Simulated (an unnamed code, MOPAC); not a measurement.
Diatomic NaO+, multiplicity 3 (lowest of 2S+1 = 1, 3, 5 at CCSD(T)/def2-TZVPP on PBE0 minima; our sources give no spin for the ground state, which may be another).

Seven points along R, fitted to fifth degree in 1/R; most abundant isotopes. Runs in def2 and cc sets follow the lowest solution found near the PBE0 minimum.

Programs: the unnamed code with Gaussian orbitals; MOPAC for AM1, PM3, PM6 (differences of heats of formation). Each number belongs to the level named beside it.

| level | r_e (Å) | ω_e (cm⁻¹) | B_e (cm⁻¹) | α_e (cm⁻¹) |
|---|---|---|---|---|
| AM1 | 2.458 | 312 | 0.296 | 0.0049 |
| PM3 | 2.632 | 269 | 0.258 | 0.0035 |
| PM6 | 2.595 | 197 | 0.265 | 0.00080 |
| SVWN5/def2-TZVPP | 2.451 | 194 | 0.298 | 0.0083 |
| PBE/def2-TZVPP | 2.541 | 175 | 0.277 | 0.0078 |
| r2SCAN/def2-TZVPP | 2.532 | 171 | 0.279 | 0.0083 |
| B97M-V/def2-TZVPP | 2.520 | 174 | 0.281 | 0.0085 |
| B3LYP/def2-TZVPP | 2.518 | 178 | 0.282 | 0.0079 |
| PBE0/def2-TZVPP | 2.518 | 177 | 0.282 | 0.0086 |
| BHLYP/def2-TZVPP | 2.473 | 189 | 0.292 | 0.0087 |
| CAM-B3LYP/def2-TZVPP | 2.485 | 186 | 0.290 | 0.0083 |
| wB97X-V/def2-TZVPP | 2.529 | 177 | 0.280 | 0.0080 |
| wB97M-V/def2-TZVPP | 2.519 | 179 | 0.282 | 0.0081 |
| B2PLYP/def2-TZVPP | 2.509 | 179 | 0.284 | 0.0082 |
| CCSD/def2-TZVPP | 2.540 | 167 | 0.277 | 0.0082 |
| CCSD/def2-QZVPP | 2.484 | 185 | 0.290 | 0.0092 |
| CCSD(T)/def2-TZVPP | 2.540 | 167 | 0.277 | 0.0081 |
| CCSD(T)/def2-QZVPP | 2.484 | 185 | 0.290 | 0.0091 |

Correlated levels freeze the inner cores; with def2 sets outer-core shells near the valence are correlated too. The state that AM1, PM3, PM6 reach isn't checked.
